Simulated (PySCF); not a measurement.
Gas-phase reaction: 4 C2H2 (acetylene) + 3 Si2H6 ⇌ 4 (CH3)2Si + 2 SiH

Computed with PySCF and rigid-rotor harmonic-oscillator thermochemistry at 1 bar. † marks an energy on the PBE0/def2-TZVP geometry and frequencies; other levels use their own. MP2 and CCSD(T) freeze the core. 6-31G* has spherical d functions here. Open shells (unrestricted): SiH (multiplicity 2); the rest are closed-shell singlets. Spin-orbit splitting is ignored; it lowers the true energy and changes the entropy of SiH. (CH3)2Si: computed as isolated molecules; such fragments, hydroxides, amides, oligomers or adducts are transient or little studied in the gas. MP2 isn't extrapolated to the basis-set limit. CCSD(T) isn't extrapolated to the basis-set limit.

```json
[
 {"level": "CCSD(T)/def2-SVP†", "ΔH°(298 K), kJ": "161"},
 {"level": "HF/6-31G*", "ΔH°(298 K), kJ": "[?]"},
 {"level": "M06-2X/def2-TZVP†", "ΔH°(298 K), kJ": "[?]"},
 {"level": "MP2/def2-TZVPP†", "ΔH°(298 K), kJ": "[?]"},
 {"level": "PBE0/def2-TZVP", "ΔH°(298 K), kJ": "103"},
 {"level": "r2SCAN/def2-TZVP†", "ΔH°(298 K), kJ": "177"}
]
```

Problem. Complete the blanks.

Solution. 
- HF/6-31G*, ΔH°(298 K), kJ: 79
- M06-2X/def2-TZVP†, ΔH°(298 K), kJ: 119
- MP2/def2-TZVPP†, ΔH°(298 K), kJ: 219
